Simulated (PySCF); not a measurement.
Gas-phase reaction: 2 NH3 → N2 + 6 H

Computed with PySCF and rigid-rotor harmonic-oscillator thermochemistry at 1 bar. The comparison is the NASA 1993 polynomial table, which mixes measured and estimated data. † marks an energy on the PBE0/def2-TZVP geometry and frequencies. Open shells (unrestricted): H (multiplicity 2); the rest are closed-shell singlets. For this reaction the table lies outside the span of B3LYP, CCSD(T), M06-2X, MP2, PBE0, r2SCAN, ωB97M-V, ωB97X-V in their largest bases here; which side is off was not settled.

HF/def2-TZVP† gives ΔH°(298 K) = 1036.4 kJ.

**Question.** What does PBE0/def2-SVP† give, and where does the table lie?

**Answer.** PBE0/def2-SVP†: 1340.7 kJ. Table: 1399.9 kJ.
